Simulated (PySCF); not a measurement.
Gas-phase reaction: AlCl2NH2 + 4 H → AlH3.NH3 + Cl2

Energies from PySCF, thermal terms from the rigid-rotor harmonic-oscillator model, ideal gas at 1 bar. † marks an energy on the PBE0/def2-TZVP geometry and frequencies; other levels use their own. MP2 freezes the core. 6-31G* has spherical d functions here. Open shells (unrestricted): H (multiplicity 2); the rest are closed-shell singlets. Adducts (AlH3.NH3) have no counterpoise correction, and HF, PBE, BLYP, B3LYP and PBE0 lack dispersion. AlCl2NH2, AlH3.NH3: computed as isolated molecules; such fragments, hydroxides, amides, oligomers or adducts are transient or little studied in the gas. MP2 isn't extrapolated to the basis-set limit; its ΔH°(298 K) is -305.4 kJ in def2-SVP and -334.2 kJ in def2-TZVPP. The harmonic model lacks anharmonicity and excited electronic states, which grow with temperature; levels with a mode under 35 cm⁻¹ are left out.

| level | ΔE electronic, kJ | ΔH°(298 K), kJ | ΔS°(298 K), J/K | ΔG°(1600 K), kJ |
|---|---|---|---|---|
| HF/6-31G* | -247 | -178 | -286 | 338 |
| MP2/def2-SVP† | -369 | -305 | -289 | 212 |
| PBE0/def2-QZVP† | -456 | -392 | -289 | 125 |
| r2SCAN/def2-TZVP† | -452 | -388 | -289 | 129 |
| LDA/def2-TZVP† | -554 | -491 | -289 | 27 |
ΔH° is lowest at LDA/def2-TZVP† and highest at HF/6-31G*. No reference value is set beside these.
